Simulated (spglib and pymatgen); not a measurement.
## Ce₂Si₃Rh: one structure

The cell below is in an arbitrary setting: basis, origin, orientation and order of atoms are not standard.

```xyz
12
Lattice="3.5910 -1.0093 8.4425 -0.8185 3.0269 2.8097 -2.8165 -8.5417 2.0725" Properties=species:S:1:pos:R:3 pbc="T T T"
Ce     1.7262    -0.5010    10.5680
Ce    -1.4776    -4.2672     7.3830
Ce     0.7271    -6.2853    10.1994
Ce     0.3399    -1.5098     4.9419
Rh    -0.9393    -7.3725     7.7307
Rh    -1.1975    -4.1889     4.2257
Si    -3.1502    -5.3580     4.9165
Si     0.1950    -3.1763     9.8496
Si    -1.3269    -2.5919     2.4676
Si    -0.2050     1.5969     4.5909
Si     0.0663    -1.5895     8.1026
Si     2.0067    -0.4276     7.4162
```

**Question.** Determine the space group and list the independent atoms.

**Answer.** Hexagonal, point group 6/mmm, Pearson symbol hP12; the primitive cell holds 12 atoms. Sites, in one of the equivalent choices of origin:

Space group P6/mmm (No. 191); a = 8.2136 Å, b = 8.2136 Å, c = 4.2103 Å, α = 90.00°, β = 90.00°, γ = 120.00°

```json
[
 {"atom": "Ce", "site": "1b", "symmetry": "6/mmm", "x": "0.0000", "y": "0.0000", "z": "0.5000"},
 {"atom": "Ce", "site": "3g", "symmetry": "mmm", "x": "0.5000", "y": "0.5000", "z": "0.5000"},
 {"atom": "Si", "site": "6l", "symmetry": "mm2", "x": "0.1661", "y": "0.3323", "z": "0.0000"},
 {"atom": "Rh", "site": "2c", "symmetry": "-6m2", "x": "0.3333", "y": "0.6667", "z": "0.0000"}
]
```

Structure: Materials Project mp-31163, relaxed with DFT. Analysis: spglib and pymatgen, 0.01 Å.
